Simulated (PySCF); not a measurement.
Gas-phase reaction: Al₂H₆ + AlCl₂NH₂ = AlH₃.NH₃ + 2 AlH + 2 Cl

Energies from PySCF, thermal terms from the rigid-rotor harmonic-oscillator model, ideal gas at 1 bar. † marks an energy on the PBE0/def2-TZVP geometry and frequencies. CCSD(T) freezes the core. Open shells (unrestricted): Cl (multiplicity 2); the rest are closed-shell singlets. Spin-orbit splitting is ignored; it lowers the true energy and changes the entropy of Cl. Adducts (AlH₃.NH₃) have no counterpoise correction, and HF, PBE, BLYP, B3LYP and PBE0 lack dispersion. Al₂H₆, AlCl₂NH₂, AlH₃.NH₃: computed as isolated molecules; such fragments, hydroxides, amides, oligomers or adducts are transient or little studied in the gas. CCSD(T) isn't extrapolated to the basis-set limit.

ωB97M-V/def2-TZVP† gives ΔH°(298 K) = 1086 kJ.

Task: What do CCSD(T)/def2-SVP†, HF/def2-TZVP†, PBE0/def2-SVP† give?

Result: CCSD(T)/def2-SVP†: 998 kJ; HF/def2-TZVP†: 902 kJ; PBE0/def2-SVP†: 1079 kJ. For scale, ΔH°(298 K) is 1086 kJ at this level, 1109 kJ at ωB97X-V/def2-TZVP†, and runs from 856 to 1215 kJ over the 19 levels computed.
